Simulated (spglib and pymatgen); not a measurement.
**Ba2EuNbO6 in I4/m**

Space group I4/m (No. 87); a = 6.0728 Å, b = 6.0728 Å, c = 8.7063 Å, α = 90.00°, β = 90.00°, γ = 90.00°

| atom | site | symmetry | x | y | z |
|---|---|---|---|---|---|
| Ba | 4d | -4.. | 0.0000 | 0.5000 | 0.2500 |
| Eu | 2a | 4/m.. | 0.0000 | 0.0000 | 0.0000 |
| Nb | 2b | 4/m.. | 0.0000 | 0.0000 | 0.5000 |
| O | 8h | m.. | 0.3090 | 0.2257 | 0.0000 |
| O | 4e | 4.. | 0.0000 | 0.0000 | 0.2667 |

In the conventional cell, repeated periodically, the Ba atom at (0.0000, 0.5000, 0.2500) of the first cell is removed; no atom relaxes.

Give the symmetry of the changed crystal and its independent sites.

Tetragonal, point group -4 (order 4, from 8), Pearson symbol tP19. (No energy is implied.) Sites in one of the equivalent settings:

Space group P-4 (No. 81); a = b = 6.073 Å, c = 8.706 Å, α = β = γ = 90.00°

```tsv
atom	site	symmetry	x	y	z
Ba	1a	-4..	0.0000	0.0000	0.0000
Eu	2g	2..	0.0000	0.5000	0.2500
Nb	2g	2..	0.5000	0.0000	0.2500
O	4h	1	0.2257	0.1910	0.2500
O	4h	1	0.6910	0.2743	0.2500
O	2g	2..	0.5000	0.0000	0.0167
Ba	1d	-4..	0.5000	0.5000	0.5000
Ba	1b	-4..	0.0000	0.0000	0.5000
O	2g	2..	0.5000	0.0000	0.4833
```

Coordinates from mp-13323 of the Materials Project (computed, not measured). Worked out with spglib and pymatgen to 0.01 Å.
